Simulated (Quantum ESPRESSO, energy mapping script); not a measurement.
# Spin model of FeH2O2 monolayer from collinear orders

Aim: the exchange couplings of FeH2O2 monolayer from the energies of a few collinear orders, and the ordering temperature that they give.

Calculated with Quantum ESPRESSO 7.5; PBE with U = 5.17 eV on Fe d, ortho-atomic projectors; plane waves, U on orthogonalised atomic orbitals unless named otherwise, collinear spin, no spin–orbit coupling.

## Step 1: Set-up

The cell holds 5 atoms: 1 Fe, 2 O and 2 H. Cell: a = 3.243 Å, b = 3.243 Å, c = 18.976 Å, α = 90.0°, β = 90.0°, γ = 120.0°. It derives from FeH2O2. one layer cut from the bulk crystal, unrelaxed, 15 A of vacuum. Vacuum lies along c.

The cell comes from a database of computed structures, and need not be the one that the compound takes in experiment.

A Hubbard U penalises fractional filling of the shell. It raises the cost of virtual hops to the neighbours, so couplings that rest on such hops usually weaken. These runs use Quantum ESPRESSO.

## Step 2: Probe run

One run in the crystal's own cell, under PBE with U = 3.82 eV on Fe d, ortho-atomic projectors, Quantum ESPRESSO with GBRV potentials, shows which elements keep a moment. Transition or f elements with 0.3 μB or more enter the spin model; moments induced on other atoms do not.

The input, pw.in:

```
&control
  calculation = 'scf'
  prefix = 'pw'
  outdir = './tmp/'
  pseudo_dir = './pseudo/'
  verbosity = 'low'
/
&system
  ibrav = 0
  nat = 5
  ntyp = 3
  ecutwfc = 45
  ecutrho = 360
  nbnd = 26
  occupations = 'smearing'
  smearing = 'fd'
  degauss = 0.00367493
  nspin = 2
  starting_magnetization(1) = 0.2500
/
&electrons
  conv_thr = 1.2e-08
  electron_maxstep = 120
  mixing_beta = 0.3
  mixing_mode = 'plain'
/
ATOMIC_SPECIES
  Fe 55.8450 Fe.upf
  O 15.9990 O.upf
  H 1.0080 H.upf
CELL_PARAMETERS angstrom
  3.24334333 0.00000029 0.00000000
  -1.62167191 2.80881757 0.00000000
  0.00000000 0.00000000 18.97552900
ATOMIC_POSITIONS crystal
  Fe 0.00000000 0.00000000 0.50000000
  O 0.66666667 0.33333333 0.44617800
  O 0.33333333 0.66666667 0.55382200
  H 0.33333333 0.66666667 0.60475400
  H 0.66666667 0.33333333 0.39524600
K_POINTS automatic
  8 8 1 0 0 0
HUBBARD {ortho-atomic}
U Fe-3d 3.82
```

Command:

```
OMP_NUM_THREADS=1 mpirun -n 4 pw.x -nk 4 -in pw.in > pw.out
```

Log:

```text
Program PWSCF v.7.5 starts
[...]
unit-cell volume          =    1166.5597 (a.u.)^3
     number of atoms/cell      =            5
[...]
number of electrons       =        30.00
     number of Kohn-Sham states=           26
     kinetic-energy cutoff     =      45.0000  Ry
     charge density cutoff     =     360.0000  Ry
     scf convergence threshold =      1.2E-08
[...]
Exchange-correlation=  SLA  PW   PBX  PBC
[...]
Hubbard projectors: ortho-atomic
     Hubbard parameters of DFT+U (Dudarev formulation) in eV:
[...]
atomic species   magnetization
[...]
12 Sym. Ops., with inversion, found
[...]
number of k points=    10  Fermi-Dirac smearing, width (Ry)=  0.0037
[...]
Number of occupied Hubbard levels =    5.0000
     Atomic wfc used for Hubbard projectors are orthogonalized
[...]
iteration #  1     ecut=    45.00 Ry     beta= 0.30
[...]
Number of occupied Hubbard levels =    5.8653
[...]
total energy              =    -317.09888229 Ry
     estimated scf accuracy    <       0.46009671 Ry
     total magnetization       =     4.22 Bohr mag/cell
     absolute magnetization    =     4.22 Bohr mag/cell
     iteration #  2     ecut=    45.00 Ry     beta= 0.30
[...]
total energy              =    -317.17275238 Ry
     estimated scf accuracy    <       0.09145152 Ry
     total magnetization       =     4.00 Bohr mag/cell
     absolute magnetization    =     4.00 Bohr mag/cell
     iteration #  3     ecut=    45.00 Ry     beta= 0.30
[...]
total energy              =    -317.18291567 Ry
     estimated scf accuracy    <       0.02907709 Ry
     total magnetization       =     4.04 Bohr mag/cell
     absolute magnetization    =     4.05 Bohr mag/cell
[...]
total energy              =    -317.19366871 Ry
[...]
iteration # 15     ecut=    45.00 Ry     beta= 0.30
[...]
total energy              =    -317.19366951 Ry
     estimated scf accuracy    <       0.00000034 Ry
     total magnetization       =     4.05 Bohr mag/cell
     absolute magnetization    =     4.06 Bohr mag/cell
     iteration # 16     ecut=    45.00 Ry     beta= 0.30
[...]
Magnetic moment per site  (integrated on atomic sphere of radius R)
[...]
SPIN  1
     eigenvalues:
       0.991  0.991  0.991  0.994  0.994
     eigenvectors (columns):
      -1.000  0.000 -0.000 -0.000  0.000
      -0.000 -0.093 -0.201 -0.807  0.547
[...]
occupation matrix ns (before diag.):
[...]
SPIN  2
     eigenvalues:
[...]
eigenvectors (columns):
[...]
occupation matrix ns (before diag.):
[...]
0.000  0.000 -0.183  0.211 -0.000
       0.000 -0.183 -0.000 -0.000  0.211
     Number of occupied Hubbard levels =    6.1118
 ------ SPIN UP ------------
          k = 0.0000 0.0000 0.0000 (  6029 PWs)   bands (ev):
   -89.3906 -55.5034 -55.3883 -55.3883 -20.8257 -20.2213  -9.5577  -7.0611
    -6.6867  -6.6867  -4.6266  -4.5439  -4.5439  -3.1893  -3.1893  -1.2239
    -1.2239   0.5731   1.0877   1.9990   2.8252   3.3477   4.9394   5.3484
     6.4256   7.9742
          k =-0.0000 0.1443 0.0000 (  5995 PWs)   bands (ev):
[...]
6.8189   8.2024
          k =-0.0000 0.2887 0.0000 (  5961 PWs)   bands (ev):
[...]
7.7940   8.8141
          k =-0.0000 0.4330 0.0000 (  5942 PWs)   bands (ev):
[...]
k = 0.0000-0.5774 0.0000 (  5926 PWs)   bands (ev):
[...]
k = 0.1250 0.2165 0.0000 (  5981 PWs)   bands (ev):
[...]
k = 0.1250 0.3608 0.0000 (  5948 PWs)   bands (ev):
[...]
------ SPIN DOWN ----------
[...]
k =-0.0000 0.1443 0.0000 (  5995 PWs)   bands (ev):
[...]
k =-0.0000 0.2887 0.0000 (  5961 PWs)   bands (ev):
[...]
k =-0.0000 0.4330 0.0000 (  5942 PWs)   bands (ev):
[...]
k = 0.0000-0.5774 0.0000 (  5926 PWs)   bands (ev):
[...]
k = 0.2500 0.4330 0.0000 (  5937 PWs)   bands (ev):
[...]
8.5820   8.8073
          k = 0.2500 0.5774 0.0000 (  5936 PWs)   bands (ev):
[...]
-5.4018  -4.7358  -4.6691  -3.9663   1.0155   1.2024   2.8913   3.6789
     3.7050   5.6958   5.7774   6.5158   6.5956   7.5995   7.7129   8.1065
     8.1951   8.2930
     the Fermi energy is     0.8665 ev
!    total energy              =    -317.19366963 Ry
     estimated scf accuracy    <          5.9E-09 Ry
     smearing contrib. (-TS)   =      -0.00129556 Ry
     internal energy E=F+TS    =    -317.19237407 Ry
     The total energy is F=E-TS. E is the sum of the following terms:
     one-electron contribution =   -1633.30318550 Ry
     hartree contribution      =     820.44227217 Ry
     xc contribution           =     -45.39453428 Ry
     ewald contribution        =     540.96293960 Ry
     Hubbard energy            =       0.10013393 Ry
     total magnetization       =     4.05 Bohr mag/cell
     absolute magnetization    =     4.06 Bohr mag/cell
     convergence has been achieved in  16 iterations
=------------------------------------------------------------------------------=
   JOB DONE.
=------------------------------------------------------------------------------=
```

Wall time 25 s (4 MPI ranks of Intel Xeon 6975P-C (Granite Rapids), shared host); peak memory 0.98 GiB.

Spin moment in the sphere by atom:

```tsv
atom	spin moment in the sphere (μB)
Fe1	3.55
O2	0.05
O3	0.05
H4	0.00
H5	0.00
```

The run ends ferromagnetic; Fe carries the moments.

## Step 3: Run 1 (parallel; cell A, 10 atoms)

Each cell gets its own parallel run on the same mesh, so that most of the mesh error cancels in the differences.

The potential files are GBRV's for PBE; pw.x takes the functional from them.

The input, pw.in:

```
&control
  calculation = 'scf'
  prefix = 'pw'
  outdir = './tmp/'
  pseudo_dir = './pseudo/'
  verbosity = 'low'
/
&system
  ibrav = 0
  nat = 10
  ntyp = 3
  ecutwfc = 45
  ecutrho = 360
  nbnd = 47
  occupations = 'smearing'
  smearing = 'fd'
  degauss = 0.00367493
  nspin = 2
  starting_magnetization(1) = 0.2500
/
&electrons
  conv_thr = 2.5e-08
  electron_maxstep = 120
  mixing_beta = 0.3
  mixing_mode = 'plain'
/
ATOMIC_SPECIES
  Fe 55.8450 Fe.upf
  O 15.9990 O.upf
  H 1.0080 H.upf
CELL_PARAMETERS angstrom
  3.24334333 0.00000029 0.00000000
  -3.24334383 5.61763514 0.00000000
  0.00000000 0.00000000 18.97552900
ATOMIC_POSITIONS crystal
  Fe 0.00000000 0.00000000 0.50000000
  Fe 0.00000000 0.50000000 0.50000000
  O 0.66666667 0.16666667 0.44617800
  O 0.66666667 0.66666667 0.44617800
  O 0.33333333 0.33333333 0.55382200
  O 0.33333333 0.83333333 0.55382200
  H 0.33333333 0.33333333 0.60475400
  H 0.33333333 0.83333333 0.60475400
  H 0.66666667 0.16666667 0.39524600
  H 0.66666667 0.66666667 0.39524600
K_POINTS automatic
  12 6 1 0 0 0
HUBBARD {ortho-atomic}
U Fe-3d 5.17
```

Log:

```text
[banner, memory and clock lines left out]
Program PWSCF v.7.5 starts
[...]
unit-cell volume          =    2333.1194 (a.u.)^3
     number of atoms/cell      =           10
[...]
number of electrons       =        60.00
     number of Kohn-Sham states=           47
     kinetic-energy cutoff     =      45.0000  Ry
     charge density cutoff     =     360.0000  Ry
     scf convergence threshold =      2.5E-08
[...]
Exchange-correlation=  SLA  PW   PBX  PBC
[...]
Hubbard projectors: ortho-atomic
     Hubbard parameters of DFT+U (Dudarev formulation) in eV:
[...]
atomic species   magnetization
[...]
4 Sym. Ops., with inversion, found
[...]
number of k points=    25  Fermi-Dirac smearing, width (Ry)=  0.0037
[...]
Number of occupied Hubbard levels =   10.0000
     Atomic wfc used for Hubbard projectors are orthogonalized
[...]
iteration #  1     ecut=    45.00 Ry     beta= 0.30
[...]
Number of occupied Hubbard levels =   11.4437
[...]
total energy              =    -634.06315820 Ry
     estimated scf accuracy    <       1.00891761 Ry
     total magnetization       =     8.70 Bohr mag/cell
     absolute magnetization    =     8.71 Bohr mag/cell
     iteration #  2     ecut=    45.00 Ry     beta= 0.30
[...]
total energy              =    -634.26191465 Ry
     estimated scf accuracy    <       0.27050313 Ry
     total magnetization       =     8.00 Bohr mag/cell
     absolute magnetization    =     8.01 Bohr mag/cell
     iteration #  3     ecut=    45.00 Ry     beta= 0.30
[...]
total energy              =    -634.29227763 Ry
     estimated scf accuracy    <       0.07806714 Ry
     total magnetization       =     8.17 Bohr mag/cell
     absolute magnetization    =     8.18 Bohr mag/cell
     iteration #  4     ecut=    45.00 Ry     beta= 0.30
[...]
total energy              =    -634.29531865 Ry
     estimated scf accuracy    <       0.06201706 Ry
     total magnetization       =     8.22 Bohr mag/cell
     absolute magnetization    =     8.24 Bohr mag/cell
     iteration #  5     ecut=    45.00 Ry     beta= 0.30
[...]
total energy              =    -634.30490334 Ry
     estimated scf accuracy    <       0.62856169 Ry
     total magnetization       =     8.18 Bohr mag/cell
     absolute magnetization    =     8.21 Bohr mag/cell
     iteration #  6     ecut=    45.00 Ry     beta= 0.30
[...]
total energy              =    -634.31887911 Ry
     estimated scf accuracy    <       0.06138911 Ry
     total magnetization       =     8.01 Bohr mag/cell
     absolute magnetization    =     8.04 Bohr mag/cell
     iteration #  7     ecut=    45.00 Ry     beta= 0.30
[...]
total energy              =    -634.31461249 Ry
     estimated scf accuracy    <       0.06180130 Ry
     total magnetization       =     8.00 Bohr mag/cell
     absolute magnetization    =     8.03 Bohr mag/cell
     iteration #  8     ecut=    45.00 Ry     beta= 0.30
[...]
total energy              =    -634.31396339 Ry
     estimated scf accuracy    <       0.02510737 Ry
     total magnetization       =     8.03 Bohr mag/cell
     absolute magnetization    =     8.06 Bohr mag/cell
     iteration #  9     ecut=    45.00 Ry     beta= 0.30
[...]
total energy              =    -634.31650851 Ry
     estimated scf accuracy    <       0.00214451 Ry
     total magnetization       =     8.16 Bohr mag/cell
     absolute magnetization    =     8.19 Bohr mag/cell
     iteration # 10     ecut=    45.00 Ry     beta= 0.30
[...]
total energy              =    -634.31677183 Ry
     estimated scf accuracy    <       0.00249559 Ry
     total magnetization       =     8.15 Bohr mag/cell
     absolute magnetization    =     8.18 Bohr mag/cell
[...]
total energy              =    -634.31772154 Ry
[...]
iteration # 22     ecut=    45.00 Ry     beta= 0.30
[...]
total energy              =    -634.31772112 Ry
     estimated scf accuracy    <       0.00001128 Ry
     total magnetization       =     8.14 Bohr mag/cell
     absolute magnetization    =     8.17 Bohr mag/cell
     iteration # 23     ecut=    45.00 Ry     beta= 0.30
[...]
total energy              =    -634.31772149 Ry
     estimated scf accuracy    <       0.00000073 Ry
     total magnetization       =     8.14 Bohr mag/cell
     absolute magnetization    =     8.17 Bohr mag/cell
     iteration # 24     ecut=    45.00 Ry     beta= 0.30
[...]
total energy              =    -634.31772154 Ry
[...]
0.000  0.000  0.994  0.001  0.000
      -0.000 -0.000  0.001  0.992 -0.000
[...]
SPIN  2
     eigenvalues:
[...]
eigenvectors (columns):
[...]
occupation matrix ns (before diag.):
[...]
------------------------ ATOM    2 ------------------------
     Tr[ns(  2)] (up, down, total) =   4.96446  1.12707  6.09153
     Atomic magnetic moment for atom   2 =   3.83739
     SPIN  1
     eigenvalues:
[...]
eigenvectors (columns):
[...]
occupation matrix ns (before diag.):
[...]
SPIN  2
     eigenvalues:
[...]
eigenvectors (columns):
[...]
occupation matrix ns (before diag.):
       0.013  0.000 -0.002  0.001  0.000
       0.000  0.361  0.000  0.000 -0.185
      -0.002  0.000  0.360 -0.185 -0.000
       0.001  0.000 -0.185  0.197  0.000
       0.000 -0.185 -0.000  0.000  0.196
     Number of occupied Hubbard levels =   12.1830
 ------ SPIN UP ------------
[... cut ...]
          k =-0.5000-0.0962 0.0000 ( 11846 PWs)   bands (ev):
   -89.5748 -89.5741 -55.6506 -55.6504 -55.6071 -55.6067 -55.5964 -55.5945
   -20.3742 -20.3740 -20.2850 -20.2847  -8.7094  -8.7091  -8.4214  -8.4212
    -6.9077  -6.9074  -6.6069  -6.6068  -5.8339  -5.8338  -5.3548  -5.3538
    -4.8682  -4.8681  -4.7899  -4.7899  -4.3208  -4.3203  -2.9185  -2.9182
    -2.0678  -2.0675   4.2198   4.2199   4.3566   4.3567   5.6794   5.6798
     6.2370   6.2374   6.7594   6.7597   7.1738   7.1740   7.4837
          k =-0.5000-0.5774 0.0000 ( 11874 PWs)   bands (ev):
   -89.5748 -89.5741 -55.6506 -55.6504 -55.6060 -55.6058 -55.5974 -55.5954
   -20.3809 -20.3807 -20.2779 -20.2777  -8.6138  -8.6135  -8.5164  -8.5163
    -6.9264  -6.9260  -6.4305  -6.4303  -5.9572  -5.9571  -5.4335  -5.4323
    -4.8988  -4.8987  -4.8036  -4.8035  -4.2662  -4.2657  -2.6180  -2.6178
    -2.3860  -2.3856   4.1821   4.1822   4.2195   4.2196   5.5716   5.5720
     6.1421   6.1424   6.9343   6.9349   7.8003   7.8005   7.9737
 ------ SPIN DOWN ----------
          k = 0.0000 0.0000 0.0000 ( 11955 PWs)   bands (ev):
[...]
5.0491   5.2732   5.6800   5.6880   5.7632   6.6036   6.9263
          k =-0.0000 0.0962 0.0000 ( 11929 PWs)   bands (ev):
[...]
4.6150   5.3072   5.3785   5.8310   6.0012   6.4783   6.8131
          k =-0.0000 0.1925 0.0000 ( 11929 PWs)   bands (ev):
[...]
4.4561   4.5105   5.0534   5.7486   5.8090   6.2592   7.3842
          k = 0.0000-0.2887 0.0000 ( 11922 PWs)   bands (ev):
[...]
4.5290   4.5296   4.8780   4.8781   6.4563   6.4564   6.9274
          k = 0.0833 0.0481 0.0000 ( 11917 PWs)   bands (ev):
[...]
4.9936   5.3071   5.8310   5.9397   6.2505   6.3945   6.8131
          k = 0.0833 0.1443 0.0000 ( 11919 PWs)   bands (ev):
[...]
4.5260   4.9182   5.5773   5.6629   6.1179   6.3345   7.2049
          k = 0.0833 0.2406 0.0000 ( 11941 PWs)   bands (ev):
[...]
4.5133   4.6615   4.8150   5.3968   6.2153   6.6757   6.9444
          k = 0.1667 0.0962 0.0000 ( 11904 PWs)   bands (ev):
[...]
4.7598   5.7921   5.8088   6.2591   6.3772   6.8916   7.2615
          k = 0.1667 0.1925 0.0000 ( 11931 PWs)   bands (ev):
[...]
k = 0.1667 0.2887 0.0000 ( 11902 PWs)   bands (ev):
[...]
k = 0.1667 0.0000 0.0000 ( 11901 PWs)   bands (ev):
[...]
k = 0.2500 0.1443 0.0000 ( 11898 PWs)   bands (ev):
[...]
k = 0.2500 0.2406 0.0000 ( 11898 PWs)   bands (ev):
[...]
k = 0.2500-0.0481 0.0000 ( 11920 PWs)   bands (ev):
[...]
k = 0.3333 0.1925 0.0000 ( 11871 PWs)   bands (ev):
[...]
k = 0.3333 0.2887 0.0000 ( 11888 PWs)   bands (ev):
[...]
k = 0.3333-0.0962 0.0000 ( 11887 PWs)   bands (ev):
[...]
k = 0.3333 0.0000 0.0000 ( 11879 PWs)   bands (ev):
[...]
k = 0.4167 0.2406 0.0000 ( 11840 PWs)   bands (ev):
[...]
k = 0.4167 0.4330 0.0000 ( 11870 PWs)   bands (ev):
[...]
k = 0.4167-0.0481 0.0000 ( 11877 PWs)   bands (ev):
[...]
6.1652   6.6946   6.8984   7.1413   7.5474   7.6707   8.0495
          k =-0.5000-0.2887 0.0000 ( 11852 PWs)   bands (ev):
[...]
5.7632   5.7637   6.7753   6.7761   6.9261   6.9264   7.3514
          k =-0.5000-0.1925 0.0000 ( 11828 PWs)   bands (ev):
[...]
6.2504   6.2507   6.3944   6.3947   6.8016   6.8020   7.6363
          k =-0.5000-0.0962 0.0000 ( 11846 PWs)   bands (ev):
[...]
6.3770   6.3774   6.8916   6.8917   7.2614   7.2617   7.6182
          k =-0.5000-0.5774 0.0000 ( 11874 PWs)   bands (ev):
   -84.9881 -84.9876 -51.1876 -51.1872 -51.1374 -51.1372 -51.1273 -51.1265
   -20.2059 -20.2056 -20.0600 -20.0597  -8.2472  -8.2470  -7.6941  -7.6939
    -5.3275  -5.3275  -4.7832  -4.7832  -4.5449  -4.5444  -3.9457  -3.9455
     0.8704   0.8704   1.0547   1.0559   3.4039   3.4050   3.7533   3.7546
     3.7919   3.7922   4.6439   4.6446   4.6579   4.6580   5.6885   5.6889
     6.2817   6.2822   7.0823   7.0824   7.9545   7.9547   8.1804
     the Fermi energy is     0.7717 ev
!    total energy              =    -634.31772157 Ry
     estimated scf accuracy    <          7.7E-09 Ry
     smearing contrib. (-TS)   =      -0.00299733 Ry
     internal energy E=F+TS    =    -634.31472424 Ry
     The total energy is F=E-TS. E is the sum of the following terms:
     one-electron contribution =   -3266.09402585 Ry
     hartree contribution      =    1640.39308895 Ry
     xc contribution           =     -90.80131520 Ry
     ewald contribution        =    1081.92587921 Ry
     Hubbard energy            =       0.26164866 Ry
     total magnetization       =     8.14 Bohr mag/cell
     absolute magnetization    =     8.17 Bohr mag/cell
     convergence has been achieved in  26 iterations
```

It took 3.7 min on 4 MPI ranks; peak memory 2.3 GiB.

Spin moment in the sphere by atom:

```tsv
atom	spin moment in the sphere (μB)
Fe1	3.58
Fe2	3.58
O3	0.04
O4	0.04
O5	0.04
O6	0.04
H7	0.00
H8	0.00
H9	0.00
H10	0.00
```

The run ends ferromagnetic.

(Part 1 of 2 ends here.)

[Logs and program files are shortened in this print: banners, set-up blocks, solver, clock and traceback lines can be left out without a mark of their own.]

[Logs are printed without paths, hosts, clocks, repeated set-up lines and the standing remarks that a program may print on its own settings, such as how far it seeks lower states.]

[Hosts, paths, dates, database ids (printed as entryN), source tags and the programs' standing remarks are cut or masked in the printed files.]

[Where a cell is said to come from a database of computed structures, the database is the Materials Project.]
